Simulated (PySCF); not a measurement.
Gas-phase reaction: 4 SiHF + H → Si2H5 + 2 SiF2

Method: PySCF energies (xtb for GFN2) plus ideal-gas RRHO corrections (1 bar). † marks an energy on the PBE0/def2-TZVP geometry and frequencies; other levels use their own. MP2 freezes the core. 6-31G* has spherical d functions here. Open shells (unrestricted): H (multiplicity 2), Si2H5 (multiplicity 2); the rest are closed-shell singlets. GFN2 has no spin-polarisation term. B3LYP is the form with VWN-RPA correlation. SiHF, Si2H5: computed as isolated molecules; such fragments, hydroxides, amides, oligomers or adducts are transient or little studied in the gas. MP2 isn't extrapolated to the basis-set limit; its ΔH°(298 K) is -627.6 kJ in def2-SVP and -643.4 kJ in def2-TZVPP. The harmonic model lacks anharmonicity and excited electronic states, which grow with temperature; levels with a mode under 35 cm⁻¹ are left out. Internal rotation in Si2H5 is treated as a harmonic vibration of one conformer, which makes the entropy rough.

ΔH° and ΔS° at 298 K: B3LYP/6-31G* -629 kJ, -265 J/K; GFN2-xTB -497 kJ, -261 J/K; MP2/def2-TZVPP† -643 kJ, -265 J/K; PBE/def2-TZVP† -641 kJ, -265 J/K; r2SCAN/def2-TZVP† -689 kJ, -265 J/K; ωB97X-V/def2-TZVP† -647 kJ, -265 J/K.

### Question
With the heat capacities included, give log10 K (1 bar) at 1000, 1200, 1400, 1800, 2000 K from B3LYP/6-31G*, GFN2-xTB, MP2/def2-TZVPP†, PBE/def2-TZVP†, r2SCAN/def2-TZVP†, ωB97X-V/def2-TZVP†.

### Answer
```
T (K)  B3LYP/6-31G*  GFN2-xTB  MP2/def2-TZVPP†  PBE/def2-TZVP†  r2SCAN/def2-TZVP†  ωB97X-V/def2-TZVP†
-----  ------------  --------  ---------------  --------------  -----------------  ------------------
1000           19.0      12.4             19.8            19.7               22.2                20.0
1200           13.6       8.1             14.2            14.1               16.2                14.4
1400            9.7       5.1             10.3            10.2               12.0                10.4
1800            4.6       1.1              5.0             5.0                6.4                 5.1
2000            2.8      -0.3              3.2             3.2                4.4                 3.3
```
